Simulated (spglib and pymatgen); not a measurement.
## ErZnGa: one structure

```cif
data_Er2Ga2Zn2
_chemical_formula_sum 'Er2 Zn2 Ga2'
_space_group_name_H-M_alt 'P63/mmc'
_space_group_IT_number 194
_space_group_name_Hall '-P 6c 2c'
_cell_length_a 4.40711
_cell_length_b 4.40711
_cell_length_c 7.07804
_cell_angle_alpha 90.000
_cell_angle_beta 90.000
_cell_angle_gamma 120.000
loop_
_atom_site_label
_atom_site_type_symbol
_atom_site_symmetry_multiplicity
_atom_site_Wyckoff_symbol
_atom_site_fract_x
_atom_site_fract_y
_atom_site_fract_z
_atom_site_occupancy
Er1 Er 2 a 0.00000 0.00000 0.00000 1
Zn1 Zn 2 d 0.66667 0.33333 0.25000 1
Ga1 Ga 2 c 0.33333 0.66667 0.25000 1
```

Problem. Which lines does a powder of this crystal give with Cu Kα1 radiation (λ = 1.54056 Å)?

Solution. Simulated powder pattern, Cu Kα1, λ = 1.54056 Å (kinematic, ideal powder, no thermal factors, no anomalous dispersion; the 30 strongest lines at most, above 1 %, up to 2θ = 90°):

```json
[
 {"2θ (°)": "23.29", "d (Å)": "3.817", "I/Imax (%)": "20", "hkl": "(1 0 -1 0)"},
 {"2θ (°)": "34.53", "d (Å)": "2.595", "I/Imax (%)": "100", "hkl": "(1 0 -1 2)"},
 {"2θ (°)": "40.92", "d (Å)": "2.204", "I/Imax (%)": "53", "hkl": "(1 1 -2 0)"},
 {"2θ (°)": "47.61", "d (Å)": "1.908", "I/Imax (%)": "3.3", "hkl": "(2 0 -2 0)"},
 {"2θ (°)": "51.61", "d (Å)": "1.770", "I/Imax (%)": "9.0", "hkl": "(0004)"},
 {"2θ (°)": "54.59", "d (Å)": "1.680", "I/Imax (%)": "27", "hkl": "(2 0 -2 2)"},
 {"2θ (°)": "57.35", "d (Å)": "1.605", "I/Imax (%)": "3.9", "hkl": "(1 0 -1 4)"},
 {"2θ (°)": "64.55", "d (Å)": "1.443", "I/Imax (%)": "2.8", "hkl": "(2 1 -3 0)"},
 {"2θ (°)": "67.88", "d (Å)": "1.380", "I/Imax (%)": "23", "hkl": "(1 1 -2 4)"},
 {"2θ (°)": "70.43", "d (Å)": "1.336", "I/Imax (%)": "25", "hkl": "(2 1 -3 2)"},
 {"2θ (°)": "72.83", "d (Å)": "1.298", "I/Imax (%)": "2.0", "hkl": "(2 0 -2 4)"},
 {"2θ (°)": "74.52", "d (Å)": "1.272", "I/Imax (%)": "8.8", "hkl": "(3 0 -3 0)"},
 {"2θ (°)": "86.23", "d (Å)": "1.127", "I/Imax (%)": "7.3", "hkl": "(1 0 -1 6)"},
 {"2θ (°)": "87.09", "d (Å)": "1.118", "I/Imax (%)": "2.7", "hkl": "(2 1 -3 4)"},
 {"2θ (°)": "88.71", "d (Å)": "1.102", "I/Imax (%)": "5.7", "hkl": "(2 2 -4 0)"}
]
```

The structure is the DFT-relaxed one (GGA, GGA+U or r2SCAN) of Materials Project entry mp-1018690. (spglib and pymatgen; tolerance 0.01 Å.)
